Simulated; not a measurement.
# Run on a (001) slab of Co (cut from a parent of space group no. 194; 4 atoms in the cell): self-consistent single point

Computed with PBE, PAW files (plane waves).

The input file:

Input for the program:
```yaml
crystal:
  lattice:
    - [2.497214, 0.000000, 0.000000]
    - [-1.248607, 2.162651, 0.000000]
    - [0.000000, 0.000000, 18.031700]
  atoms:
    - { symbol: Co, position: [0.333333, 0.666667, 0.332747], spin: 3.0 }
    - { symbol: Co, position: [0.666667, 0.333333, 0.444245], spin: 3.0 }
    - { symbol: Co, position: [0.333333, 0.666667, 0.555749], spin: 3.0 }
    - { symbol: Co, position: [0.666667, 0.333333, 0.667253], spin: 3.0 }
kpoints:
  mp_grid: { grid: [12, 12, 1] }
hamiltonian:
  xc: pbe
  pseudopotentials: { paw: { folder: ./paw }, kind: paw }
magnetization:
  spin_polarized: true
efield:
  axis: 3
  dipole_correction: true
scf:
  occupations: { method: fermi_dirac, width: 0.1 }
output:
  forces: true
  eigenvalues: true
```

The program printed (abridged):

```
WARN the atoms were moved onto the symmetric positions of the space group found under crystal.symmetry.tolerance 1.0e-5 (fractional …
WARN basis.ecutwfc = 420 eV, the default
Pseudopotentials: kind: paw
Pseudopotential: Co, paw, valence charge 17
Crystal: 4 atoms, lattice volume = 97.382 Å³
Basis set: ecut = 420 eV, 1879 PW (Γ), exchange–correlation on 36×36×250 points (8 copies of the dense FFT grid, shifted against one another)
Bands: 48, of which v1, the nominal top of the filled ones, is band 34 counted from 1 (33 counted from 0)
Symmetry: 6 space group operations
k-points: 19 of 144 (time reversal used)
Initial density: superposition of atomic densities (neutral atoms: chi_scale 0, normalization atom)
Starting moments: Σ|m| = 12 μB on 4 of 4 sites
Initial wavefunctions: pseudopotential atomic-orbital guess
Eigensolver: davidson
Functional: x = pbe(κ = 0.804, μ = 0.2195149727645171), c = pbe(β = 0.06672455060314922)
SCF iter   1: F=—  HF=-20502.152416 eV  |F-HF|=—  |Δ(HF+E_count)|=         —  Δρ=9.49e-2 (↑9.49e-2 ↓6.12e-2)  dr2=5.70e0  dr2_m=5.12e0  M=7.540 μB ∫|m|=7.837 μB  β_m=0.81  ethr=3.10e-3  p=-0.000 e·Å  D=-1.02e-9 V/Å  ΔV_dip=0.00 eV  [...]
Mixer restart at iter 1: flushing history
all-band conjugate gradients solve this SCF's bands
efield: sawtooth ramp at fractional position 0.9500 (placed from the atoms, in the widest stretch of the axis that holds none …
preconditioner: auto → LDOS
spin=Collinear: LDOS preconditioning applied to the charge; magnetization (m = ρ↑ − ρ↓) channel mixes plain (no charge-response kernel on spin).
   [... lines left out ...]
SCF iter  13: F=—  HF=-20503.225607 eV  |F-HF|=—  |Δ(HF+E_count)|=   3.98e-8  Δρ=1.05e-5 (↑6.09e-6 ↓1.05e-5)  dr2=2.40e-7  dr2_m=5.74e-9  M=6.789 μB ∫|m|=7.447 μB  β_m=0.83  ethr=7.41e-11  p=-0.000 e·Å  D=-8.54e-6 V/Å  ΔV_dip=0.00 eV  [...]
SCF iter  14: F=-20503.225607 eV  HF=-20503.225607 eV  |F-HF|=5.09e-9  |Δ(HF+E_count)|=   2.34e-8  Δρ=2.01e-6 (↑7.26e-7 ↓2.01e-6)  dr2=7.85e-9  dr2_m=4.23e-10  M=6.789 μB ∫|m|=7.447 μB  ethr=7.41e-11  p=-0.000 e·Å  D=-4.45e-6 V/Å  ΔV_dip=0.00 eV  [...]
WARN: efield: at this solve's end the planar-averaged density reaches 5.01e-5 e/Å³ inside the ramp window [0.8945, 0.1055] (bound 1e-5 e/Å³) …
SCF 1 converged in 14 iterations: F = -20503.225607 eV  dr2 = 7.85e-9
SCF converged after 14 iterations
Magnetization: 6.7893 μB (37.3946 up, 30.6054 down)
Absolute magnetization: 7.4540 μB (∫|ρ↑−ρ↓|, with the PAW one-centre terms)
Spin contamination: 0.1401 ħ² per cell (⟨S²⟩ above its minimum at these occupations)
Per-site moments (μB) at R_I (Å): [(1.7984315691915589, 1.0205350856908015), (1.7329518213793085, 1.0205350856908015), (1.7329707445635392, 1.0205713530228042), (1.7984590365540987, 1.0205713530228042)]
Free energy (F): -20503.225607 eV
Harris-Foulkes:  -20503.225607 eV  (|F-HF|=5.09e-9)
Internal energy: -20503.088976 eV  (E = F + TS)
E sigma→0 (E₀):  -20503.157291 eV
Entropy (-TS):   -0.136631 eV (-34.158 meV/atom)
Fermi energy:    5.710941 eV
Dipole field:    D = -0.000056 V/Å  (p = -0.000030 e·Å, saw-weighted, corrected)
Work function:   Φ+ = withheld (plateau slope 1.8e-2 eV/Å)   Φ− = withheld (plateau slope 1.5e-2 eV/Å)
Levels:          The Fermi level and band energies are counted from a zero that moves with the ramp; work functions are not
Vacuum region:   at the solve's end the planar-averaged density reaches 5.01e-5 e/Å³ inside the ramp window [0.8945, 0.1055] (bound 1e-5 e/Å³)
--- Per-component energies (eV) ---
  E_band       = -1855.056721
  E_kinetic    = 1163.109410
  E_local      = -84799.593309  (includes V_loc(G=0)·N_el)
  E_nonlocal   = 1739.886679
  E_hartree    = 41365.709607
  E_xc         = -365.807126
  E_vxc        = -470.538017  (∫ρ·V_xc dr)
  E_paw        = -6287.719752  (= ΣΔE_a)
  E_vpaw       = -2219.332135  (= ΣTr[D̂ρ^β])
  E_aug_tail   = -0.000070  (compensation charges beyond the density's cutoff)
  E_efield     = 0.000000  (sawtooth field / dipole correction)
  E_vefield    = -0.000000  (∫n·V_field dr)
  E_ewald      = 26681.325584
  E_smearing   = -0.136631  (= −TS)
  E_closure    = -0.000000  (closes the sum)
  Σ components = -20503.225607   (vs F -20503.225607, Δ=0.00e0)
--- Forces (eV/Å), atoms counted from 1 ---
  atom   1  Co     0.00000000    -0.00000000     0.31169617
  atom   2  Co    -0.00000000    -0.00000000    -0.49922696
  atom   3  Co     0.00000000     0.00000000     0.49977690
  atom   4  Co    -0.00000000     0.00000000    -0.31223442
  max |Σ_I F_I| component: 1.17e-5 eV/Å
--- Band table (eV; the first three rows and the last of 38) ---
  k-point 0 ↑: bands = ["-90.4293", "-90.4009", "-90.3088", "-90.3082", "-53.8140", "-53.7132", "-53.6071", "-53.5475", "-53.5475", "-53.5421", "-53.5232", "-53.5232", "-53.4024", "-53.4024", "-53.4022", "-53.4022", "-2.8807", "-1.5304", "-0.0242", [...]
  k-point 1 ↑: bands = ["-90.4265", "-90.3989", "-90.3066", "-90.3061", "-53.8083", "-53.7117", "-53.6105", "-53.5612", "-53.5520", "-53.5447", "-53.5349", "-53.5265", "-53.4174", "-53.4170", "-53.4061", "-53.4058", "-2.6430", "-1.3059", "0.1839", [...]
  k-point 2 ↑: bands = ["-90.4187", "-90.3936", "-90.3007", "-90.3003", "-53.7925", "-53.7104", "-53.6278", "-53.5953", "-53.5642", "-53.5594", "-53.5535", "-53.5356", "-53.4585", "-53.4555", "-53.4161", "-53.4158", "-1.9607", "-0.6826", "0.7320", [...]
  k-point 18 ↓: bands = ["-88.2524", "-88.2524", "-88.0992", "-88.0992", "-51.6832", "-51.6832", "-51.6721", "-51.6193", "-51.5807", "-51.5806", "-51.4948", "-51.4929", "-51.4718", "-51.4717", "-51.3932", "-51.3932", "2.8159", "2.9155", "2.9156", [...]
```

The run converged in 14 iterations.

The starting cell comes from a database of computed structures (which also holds hypothetical and non-ambient phases and stackings), without a prior relaxation at this level. The slab is cut from that crystal, and its faces are unrelaxed. Its lattice was rescaled in the plane by a random factor within 2.5 % of one. The magnetic order is the one reached from the typed start; others were not searched systematically.

These are the values that this program gave, and no reference: magnetic slabs can end in a higher state.
